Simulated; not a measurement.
# Y2NOF MXene monolayer in a perpendicular field, part 2 of 2

What dipole does a perpendicular field induce in the Y2NOF MXene monolayer, and does the gap follow? A positive field points along +c.

Plane-wave DFT, PBE-D3(BJ), built-in PAW (set soft_1); PAW set soft_1.

So far. Step 2 (Relaxing the slab): The lattice constant a goes from 3.406 to 3.514 Å.

## Step 3: Atoms held, field 0

A sawtooth potential applies the field, turning back in the middle of the vacuum. With the dipole correction the typed value is the field outside the slab. The induced dipole is small, so the SCF threshold is tight.

The cell differs from the one that the last finished run ended in (c 41.364 → 22.779 Å).

Contents of input.yaml:

```yaml
crystal:
  lattice:
    - [3.5137663032, 0.0, 0.0]
    - [-1.7568831516, 3.0430108815, 0.0]
    - [0.0, 0.0, 22.7794398028]
  atoms:
    - { symbol: F, position: [0.3333333333, 0.6666666667, 0.3950931225] }
    - { symbol: "Y", position: [0.6666666667, 0.3333333333, 0.4485324335] }
    - { symbol: "N", position: [0.0, 0.0, 0.497251368] }
    - { symbol: "Y", position: [0.3333333333, 0.6666666667, 0.5730920435] }
    - { symbol: O, position: [0.6666666667, 0.3333333333, 0.6049068775] }
kpoints:
  mp_grid: { grid: [18, 18, 1] }
  band_path:
    path: [[0, 0, 0], [0.5, 0, 0], [0.33333333, 0.33333333, 0], [0, 0, 0]]
    npoints: 16
hamiltonian:
  xc: pbe
  dispersion: d3bj
  pseudopotentials: { kind: paw, paw: { folder: soft_1 } }
scf:
  occupations: { method: fermi_dirac, width: 0.02585 }
  convergence: { dr2_threshold: 1.0e-10 }
efield:
  axis: 3
  dipole_correction: true
  ramp_position: 0.97
  ramp_width: 0.06
  amplitude: 0
output:
  dos: { projected: true, e_range: [-6, 5] }
  write_potential: true
  write_density: true
  volumetric_format: npy
  elf: true
```

On the command line:

```bash
dft run input.yaml --threads 2 --pin off --max-ram 3072MiB --backend cpu --events-out ev --progress --plain --runs-dir out
```

Numbers of over 12 decimals in the logs are rounded to 6 here.

What it wrote:

```text
[...]
Crystal: 5 atoms, lattice volume = 243.568 Å³
Basis set: ecut = 420 eV, 4703 PW (Γ)
Bands: 25, of which v1, the nominal top of the filled ones, is band 20 counted from 1 (19 counted from 0)
Symmetry: 6 space group operations
[...]
k-points: 37 of 324 (time reversal used)
[...]
SCF iter   1: F=—  HF=-9473.266919 eV  |F-HF|=—  |Δ(HF+E_count)|=         —  Δρ=8.62e-2  dr2=2.40e1  ethr=3.10e-3  p=0.000 e·Å  D=5.90e-7 V/Å  ΔV_dip=-0.00 eV  dr2_dipole=1.11e-1  V_vac-E_F(+/−)=9.60/9.60 eV  ⟨swp⟩=7.8  Hψ=5189  notcnv=0
efield: sawtooth ramp at fractional position 0.9700 (set: `efield.ramp_position`, or a place that a band, a saddle search or an elastic batch's reference lends), width 0.0600; the density the first Hamiltonian is built on has a dipole p = 0.000 e·Å; the dipole correction subtracts the counter field D = 5.90e-7 V/Å, which shifts the + side's vacuum level by -0.00 eV against the − side's; the planar-averaged density in the ramp window peaks in size at 1.3e-6 e/Å³
[...]
SCF iter   2: F=—  HF=-9471.706065 eV  |F-HF|=—  |Δ(HF+E_count)|=    1.56e0  Δρ=9.57e-2  dr2=2.99e1  ethr=3.10e-3  p=-0.273 e·Å  D=-2.03e-1 V/Å  ΔV_dip=4.62 eV  dr2_dipole=2.37e0  V_vac-E_F(+/−)=6.47/1.85 eV  ⟨swp⟩=7.1  Hψ=3153  notcnv=0  defer=41
[...]
SCF iter  15: F=-9466.923720 eV  HF=-9466.923720 eV  |F-HF|=9.09e-12  |Δ(HF+E_count)|=  2.18e-11  Δρ=5.48e-8  dr2=8.85e-12  ethr=1.00e-12  p=-0.050 e·Å  D=-3.72e-2 V/Å  ΔV_dip=0.85 eV  dr2_dipole=7.09e-13  V_vac-E_F(+/−)=4.67/3.83 eV  ⟨swp⟩=13.0  Hψ=4207  notcnv=0
SCF 1 converged in 15 iterations: F = -9466.923720 eV  dr2 = 8.85e-12
[...]
NSCF: frozen V_eff on 49 k-points
efield: sawtooth ramp at fractional position 0.9700 (kept from the solve that this one continues, or follows in the run), width 0.0600; the density the first Hamiltonian is built on has a dipole p = -0.050 e·Å; the dipole correction subtracts the counter field D = -3.72e-2 V/Å, which shifts the + side's vacuum level by +0.85 eV against the − side's; the planar-averaged density in the ramp window peaks in size at 1.9e-6 e/Å³
[...]
SCF converged after 15 iterations
Free energy (F): -9466.923720 eV
[...]
Internal energy: -9466.923720 eV  (E = F + TS)
E sigma→0 (E₀):  -9466.923720 eV
Fermi energy:    0.256792 eV
Dipole field:    D = -0.037226 V/Å  (p = -0.050108 e·Å, saw-weighted, corrected)
Work function:   Φ+ = 4.6735 eV   Φ− = 3.8255 eV
Levels:          The Fermi level and band energies are counted from a zero that moves with the ramp; work functions are not
[...]
--- Band table (eV; the first three rows and the last of 37) ---
  k-point 0: bands = [... 16 lower, -3.6547, -2.1666, -1.7246, -1.7246, 2.4053, 3.3045, 3.3045, 3.6429, ... 1 higher]
  k-point 1: bands = [... 16 lower, -3.5913, -2.1517, -1.7749, -1.7332, 2.4631, 3.2550, 3.3419, 3.6822, ... 1 higher]
  k-point 2: bands = [... 16 lower, -3.4874, -2.1680, -1.8475, -1.7561, 2.5654, 3.1924, 3.4538, 3.6283, ... 1 higher]
  k-point 36: bands = [... 16 lower, -3.0698, -2.5331, -2.1202, -1.6993, 3.0885, 3.3296, 3.5498, 4.3988, ... 1 higher]
```

Elapsed: 28 s, on 2 threads of Arm Neoverse V1, shared host; peak memory 0.57 GiB; 55 s of CPU time.

In the SCF lines HF is the Harris–Foulkes energy and dr2 the Hartree energy of the density residual, in eV; the loop may stop once dr2 is under the threshold and the program's other checks hold. Hψ counts applications of the Hamiltonian.

Numbers from this step:

```
dipole along the normal            : -0.05011 e·Å
gap along the path                 : 3.877 eV
smallest direct gap along the path : 3.972 eV
step between the vacuum levels     : 0.8480 eV
ionisation energy, upper face      : 6.630 eV
electron affinity, upper face      : 2.753 eV
ionisation energy, lower face      : 5.782 eV
gap, the smaller of path and mesh  : 3.877 eV
```

Running mean over a fixed 2.7 Å (it still follows the layers) of the planar mean; the ramp of the sawtooth is left out. Table of electron's electrostatic potential energy less the Fermi level by z:

z (Å), electron's electrostatic potential energy less the Fermi level (eV) and a bar from the least value:
```
      3.0       3.83 ############################
      3.5       3.83 ############################
      4.0       3.83 ############################
      4.5       3.83 ############################
      5.0       3.83 ############################
      5.5       3.82 ############################
      6.0       3.82 ############################
      6.5       3.80 ############################
      7.0       3.67 ############################
      7.5       2.74 ##########################
      8.0       0.94 ######################
      8.5      -1.48 ################
      9.0      -4.63 ##########
      9.5      -7.38 ###
     10.0      -8.96 
     10.5      -8.83 
     11.0      -7.85 ##
     11.5      -7.34 ####
     12.0      -7.49 ###
     12.5      -8.11 ##
     13.0      -7.81 ###
     13.5      -6.94 ####
     14.0      -5.01 #########
     14.5      -1.86 ################
     15.0       1.56 #######################
     15.5       3.82 ############################
     16.0       4.52 ##############################
     16.5       4.64 ##############################
     17.0       4.67 ##############################
     17.5       4.67 ##############################
     18.0       4.67 ##############################
     18.5       4.67 ##############################
     19.0       4.67 ##############################
     19.5       4.67 ##############################
```

The density of states has structure finer than the step of the table below, so its rows give means over 0.2 eV, whole bins alone (the curve runs from -6 to 3.21 eV). Peaks (eV: height): -4.18: 9.26, -3.16: 9.74, -2.88: 17.9, -2.17: 13.0, -2.00: 23.3, 2.33: 5.30, 3.07: 6.13.

Density of states against energy, zero at the Fermi level of the run, which the smearing sets inside the gap; means over each step:

```tsv
energy (eV)	density of states (states/eV a cell)
-4.6	0
-4.4	0.624
-4.2	6.07
-4.0	2.60
-3.8	2.85
-3.6	3.60
-3.4	4.93
-3.2	6.92
-3.0	3.14
-2.8	7.54
-2.6	1.17
-2.4	1.25
-2.2	7.61
-2.0	11.0
-1.8	0
-1.6	0
-1.4	0
-1.2	0
-1.0	0
-0.8	0
-0.6	0
-0.4	0
-0.2	0
0.0	0
0.2	0
0.4	0
0.6	0
0.8	0
1.0	0
1.2	0
1.4	0
1.6	0
1.8	0
2.0	2.67
2.2	3.28
2.4	2.89
2.6	0.881
2.8	1.96
3.0	3.81
```

Projected DOS per atom over height of the atomic layer and energy from the Fermi level. Layers: F Y N Y O from below.

Ten even steps from '_' (0.0 states/eV) to '@' (5.2 states/eV), each cell a mean:
```
__--__..__
__..______
__==__..__
__________
__________
__________
__________
__________
__________
__________
__________
__________
__::@@__--
____..____
__..--..::
____....##
______..--
______::==
__________
__________
__________
__________
```
Columns: height of the atomic layer (Å) from 9 to 13.8 (not evenly spaced); rows upwards: energy from the Fermi level (eV) from -5.96 to 3.13.

Electronic bands along the path, in eV, zero at the Fermi level of the run, which the smearing sets inside the gap:

```tsv
point	band 17	band 18	band 19	band 20	band 21	band 22	band 23	band 24
Γ	-3.91	-2.42	-1.98	-1.98	2.15	3.05	3.05	3.39
halfway	-3.46	-2.75	-2.08	-2.03	2.13	3.14	3.53	3.79
M	-2.93	-2.79	-2.25	-2.05	1.92	3.93	4.40	4.59
halfway	-3.05	-2.87	-2.28	-1.99	2.21	3.60	3.92	4.25
K	-3.33	-2.79	-2.38	-1.96	2.83	3.07	3.29	4.14
halfway	-3.32	-2.78	-2.19	-1.97	2.41	2.72	3.69	4.12
Γ	-3.91	-2.42	-1.98	-1.98	2.15	3.05	3.05	3.39
```

Electrostatic potential energy in the ca plane at fractional y = 0.333, with atoms of Y and O within 0.2 Å of it. With pseudopotentials it is smooth inside the atoms' cores, unlike the true potential.

Ten even steps from '0' (-43 eV) to '9' (5 eV), each cell a mean:
```
99999999998743478998888899999999999999999999
99999999987300037899983259999999999999999999
99999999986100016899960028999999999999999999
99999999987200016899971038999999999999999999
99999999987510158899987689999999999999999999
99999999998876788998888899999999999999999999
99999999999888899988767899999999999999999999
99999999999988999988667889999999999999999999
99999999999888889998777899999999999999999999
```
Columns run along c (16.0 Å, from fractional 0.24 to 0.94 of the cell; values clipped at the 3rd and 97th percentile), rows up along a (3.5 Å). Atoms in or near the plane, at fractional coordinates: Y at (0.45, 0.67), O at (0.60, 0.67).

ELF in the ca plane at fractional y = 0.333, with atoms of Y and O within 0.2 Å of it. It is the smooth field of the valence electrons, not physical close to the nuclei.

Ten even steps from '0' (0.00) to '9' (0.85), each cell a mean:
```
00000000000000000001014763122101477753100000
00000000000000000000059999400126999974200000
00000000000000000000289669700148847985200000
00000000000000000000179889600137978974200000
00000000000000000000038997211014799863100000
00000000000000000012101332353101134431000000
00000000000000000134530014775123310000000000
00000000000000000135541026885125410000000000
00000000000000000123310112564112111210000000
```
Columns run along c (16.0 Å, from fractional 0.07 to 0.77 of the cell), rows up along a (3.5 Å). Atoms in or near the plane, at fractional coordinates: Y at (0.45, 0.67), O at (0.60, 0.67).

Valence density in the ca plane at fractional y = 0.333, with atoms of Y and O within 0.2 Å of it. It is the smooth field of the valence electrons, not physical close to the nuclei.

Ten steps, logarithmic in the rise over the least value, from '0' (0.0 e/Å³) to '9' (7.5 e/Å³), each cell a mean:
```
00000000011355532211234432100000000000000000
00000000002578753111357864100000000000000000
00000000013688873111369985200000000000000000
00000000013688863111358975200000000000000000
00000000012467642211245653100000000000000000
00000000012234333222233321000000000000000000
00000000122222233322333210000000000000000000
00000000122222233333343210000000000000000000
00000000122222333322333211000000000000000000
```
Columns run along c (16.0 Å, from fractional 0.24 to 0.94 of the cell), rows up along a (3.5 Å). Atoms in or near the plane, at fractional coordinates: Y at (0.45, 0.67), O at (0.60, 0.67).

The gap is 3.88 eV, with the valence edge 6.63 eV and the conduction edge 2.75 eV under the upper vacuum level.

## Step 4: Single point, field 0.1 V/Å

input.yaml: that of step 3 with these lines changed.

```diff
@@ -26,7 +26,6 @@
   dipole_correction: true
-  ramp_position: 0.97
-  ramp_width: 0.06
-  amplitude: 0
+  ramp_position: 0.9506
+  ramp_width: 0.1204
+  amplitude: 0.1
 output:
-  dos: { projected: true, e_range: [-6, 5] }
   write_potential: true
@@ -34,2 +33 @@
   volumetric_format: npy
-  elf: true
```

What it wrote:

```text
[...]
Crystal: 5 atoms, lattice volume = 243.568 Å³
Basis set: ecut = 420 eV, 4703 PW (Γ)
Bands: 25, of which v1, the nominal top of the filled ones, is band 20 counted from 1 (19 counted from 0)
Symmetry: 6 space group operations
[...]
k-points: 37 of 324 (time reversal used)
[...]
k-point 0: bands = [... 16 lower, -3.6374, -2.1671, -1.7407, -1.7407, 2.2919, 3.2835, 3.2835, 3.5827, ... 1 higher]
  k-point 1: bands = [... 16 lower, -3.5702, -2.1529, -1.7908, -1.7492, 2.3509, 3.2292, 3.3210, 3.5953, ... 1 higher]
  k-point 2: bands = [... 16 lower, -3.4635, -2.1731, -1.8600, -1.7716, 2.4689, 3.1439, 3.4332, 3.5685, ... 1 higher]
  k-point 36: bands = [... 16 lower, -3.0411, -2.5256, -2.1324, -1.6971, 3.0780, 3.3007, 3.5341, 4.3892, ... 1 higher]
[key lines of the parts left out:]
SCF converged after 15 iterations
Free energy (F): -9466.920202 eV
Fermi energy:    0.245644 eV
Dipole field:    D = -0.015042 V/Å  (p = -0.020247 e·Å, saw-weighted, corrected)
```

Elapsed: 27 s, on 2 threads; peak memory 0.55 GiB; 53 s of CPU time.

The dipole is -0.0202 e·Å, 0.0299 e·Å from its value without field, and the gap 3.856 eV.

## Step 5: Single point, field -0.1 V/Å

input.yaml: that of step 4 with these lines changed.

```diff
@@ -28,3 +28,3 @@
   ramp_width: 0.1204
-  amplitude: 0.1
+  amplitude: -0.1
 output:
```

What it wrote:

```text
[...]
Crystal: 5 atoms, lattice volume = 243.568 Å³
Basis set: ecut = 420 eV, 4703 PW (Γ)
Bands: 25, of which v1, the nominal top of the filled ones, is band 20 counted from 1 (19 counted from 0)
Symmetry: 6 space group operations
[...]
k-points: 37 of 324 (time reversal used)
[...]
k-point 0: bands = [... 16 lower, -3.6918, -2.1844, -1.7274, -1.7274, 2.4859, 3.3061, 3.3061, 3.5388, ... 1 higher]
  k-point 1: bands = [... 16 lower, -3.6320, -2.1689, -1.7779, -1.7362, 2.5420, 3.2593, 3.3435, 3.5907, ... 1 higher]
  k-point 2: bands = [... 16 lower, -3.5309, -2.1815, -1.8536, -1.7595, 2.6278, 3.2150, 3.4550, 3.6410, ... 1 higher]
  k-point 36: bands = [... 16 lower, -3.1178, -2.5582, -2.1268, -1.7200, 3.0784, 3.3388, 3.5456, 4.3905, ... 1 higher]
[key lines of the parts left out:]
SCF converged after 16 iterations
Free energy (F): -9466.930224 eV
Fermi energy:    0.249444 eV
Dipole field:    D = -0.059421 V/Å  (p = -0.079983 e·Å, saw-weighted, corrected)
```

Run time: 28 s. Hardware: 2 threads; peak memory 0.55 GiB; 55 s of CPU time.

The dipole is -0.0800 e·Å, -0.0299 e·Å from its value without field, and the gap 3.896 eV.

## Step 6: Response, atoms held

This step: plane-wave DFT, PBE-D3(BJ), built-in PAW (set soft_1); response to a field along the normal, atoms held; PAW set soft_1.

The dipoles give the slope, and the difference of two potentials shows where the field is screened.

This step gave:

```
equivalent conductor thickness p/(ε₀AE) : 5.055 Å
distance between the outer atoms        : 4.779 Å
```

Dipole of the cell against applied field:

```tsv
applied field (V/Å)	dipole of the cell (e·Å)
-0.1000	-0.0800
0.0000	-0.0501
0.1000	-0.0202
```

Local field over the applied field, running mean. From the potentials at -0.1 and 0.1 V/Å; running mean over 2.5 Å. Local field over applied field against z:

z (Å), local field over applied field and a bar from the least value:
```
      4.5      1.000 ##############################
      5.0      1.000 ##############################
      5.5      0.998 ##############################
      6.0      0.995 ##############################
      6.5      0.982 #############################
      7.0      0.945 ############################
      7.5      0.866 #########################
      8.0      0.758 #####################
      8.5      0.629 #################
      9.0      0.491 ############
      9.5      0.354 #######
     10.0      0.253 ####
     10.5      0.184 #
     11.0      0.153 
     11.5      0.154 
     12.0      0.161 
     12.5      0.173 #
     13.0      0.210 ##
     13.5      0.275 ####
     14.0      0.379 ########
     14.5      0.527 #############
     15.0      0.689 ###################
     15.5      0.829 ########################
     16.0      0.926 ###########################
     16.5      0.973 #############################
     17.0      0.991 ##############################
     17.5      0.997 ##############################
     18.0      0.999 ##############################
     18.5      1.000 ##############################
```

The induced electron density oscillates, so the rows of the table below give means over windows of 0.5 Å about each position, cut where the curve ends. Its maxima inside the range that stand out by 2 % of the span (Å: e/Å³ per V/Å): 8.40: 0.00281, 9.11: 0.00174, 10.25: 0.00145, 11.39: 2.0e-4, 12.81: 0.00128, 13.95: -0.00127. Its minima: 8.83: 9.4e-4, 9.54: 7.5e-4, 11.11: -4.3e-4, 11.96: -0.00158, 13.67: -0.00175, 14.52: -0.00334.

Electrons, planar mean, per unit field. Induced electron density against z; means over each step:

z (Å), induced electron density (e/Å³ per V/Å) and a bar from the least value:
```
      4.5    0.00000 #################
      5.0    0.00000 #################
      5.5    0.00001 #################
      6.0    0.00002 #################
      6.5    0.00008 ##################
      7.0    0.00026 ###################
      7.5    0.00080 ######################
      8.0    0.00195 ############################
      8.5    0.00230 ##############################
      9.0    0.00138 #########################
      9.5    0.00097 #######################
     10.0    0.00123 ########################
     10.5    0.00101 #######################
     11.0   -0.00013 #################
     11.5   -0.00019 ################
     12.0   -0.00133 ##########
     12.5    0.00026 ###################
     13.0    0.00104 #######################
     13.5   -0.00101 ############
     14.0   -0.00171 ########
     14.5   -0.00312 
     15.0   -0.00223 #####
     15.5   -0.00100 ############
     16.0   -0.00038 ###############
     16.5   -0.00013 #################
     17.0   -0.00004 #################
     17.5   -0.00001 #################
     18.0    0.00000 #################
     18.5    0.00000 #################
```

The smaller of the gaps on the path and on the k-mesh, counted as 0 under 0.03 eV; in a wide-gap layer a fall can come from a state in the tilted vacuum. The gap by applied field:

```tsv
applied field (V/Å)	gap (eV)
-0.1000	3.90
0.0000	3.88
0.1000	3.86
```

By hand: between -0.1 and 0.1 V/Å the dipole changes by 0.05974 e·Å, a slope of 0.2987 e·Å²/V. A perfect conductor of thickness t has p = ε₀AEt, so t = 180.95 × 0.2987 / 10.692 = 5.05 Å (e/ε₀ = 180.95 V·Å, A in Å²).

The induced dipole is that of a conductor 5.05 Å thick.

## Step 7: Outcome

* gap without field: 3.88 eV
* ionisation energy, upper face: 6.63 eV
* electron affinity, upper face: 2.75 eV
* step between the vacuum levels: 0.848 eV
* equivalent conductor thickness, atoms held: 5.05 Å

The induced dipole equals that of a perfect conductor 5.05 Å thick, while the outer atoms lie 4.78 Å apart; an out-of-plane ε follows only once a thickness t is chosen, by 1 − 1/ε = 5.05 Å / t. The two faces differ: the vacuum level above lies 0.85 eV higher than the one below. The gap goes from 3.88 eV to 3.90 eV at -0.1 V/Å. Semilocal functionals give gaps that are too small, and excitons are not included. Spin-orbit coupling is left out. The MXene's terminations sit over the metal atoms of its far layer; the site over carbon or nitrogen, which some compounds prefer, was not run.

[Logs are printed without paths, hosts, clocks, repeated set-up lines and the standing remarks that a program may print on its own settings, such as how far it seeks lower states.]

[Hosts, paths, dates, database ids (printed as entryN), source tags and the programs' standing remarks are cut or masked in the printed files.]

[Maps of the electrostatic potential energy from the program leave out the sawtooth potential of an applied field or a dipole correction, so their vacuum need not be flat; planar profiles and work functions include it.]

[The density of states shown here was stored with 400 of the rows of the run's finer table, so its peaks can read low, often by over a quarter, or be missed, and its means over a window can be off by a tenth or more.]
